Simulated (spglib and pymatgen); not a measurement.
Space group Cmcm (No. 63); a = 4.160 Å, b = 11.983 Å, c = 4.279 Å, α = β = γ = 90.00°

| atom | site | symmetry | x | y | z |
|---|---|---|---|---|---|
| Pb | 4c | m2m | 0.0000 | 0.1306 | 0.7500 |
| S | 4c | m2m | 0.0000 | 0.6452 | 0.2500 |

In the conventional cell, repeated periodically, the S atom at (0.0000, 0.6452, 0.2500) of the first cell is replaced by Sc; no atom relaxes.

**Question.** What space group results, and how do the sites split?

**Answer.** Orthorhombic, point group mm2 (order 4, from 8), Pearson symbol oP8. (No energy is implied.) Sites in one of the equivalent settings:

Space group Pmm2 (No. 25); a = 4.160 Å, b = 4.279 Å, c = 11.983 Å, α = β = γ = 90.00°

```tsv
atom	site	symmetry	x	y	z
Pb	1c	mm2	0.5000	0.0000	0.3694
Pb	1b	mm2	0.0000	0.5000	0.1306
S	1c	mm2	0.5000	0.0000	0.1452
Sc	1b	mm2	0.0000	0.5000	0.3548
Pb	1a	mm2	0.0000	0.0000	0.8694
Pb	1d	mm2	0.5000	0.5000	0.6306
S	1a	mm2	0.0000	0.0000	0.6452
S	1d	mm2	0.5000	0.5000	0.8548
```

Structure: Materials Project mp-1018115, relaxed with DFT. Analysis: spglib and pymatgen, 0.01 Å.
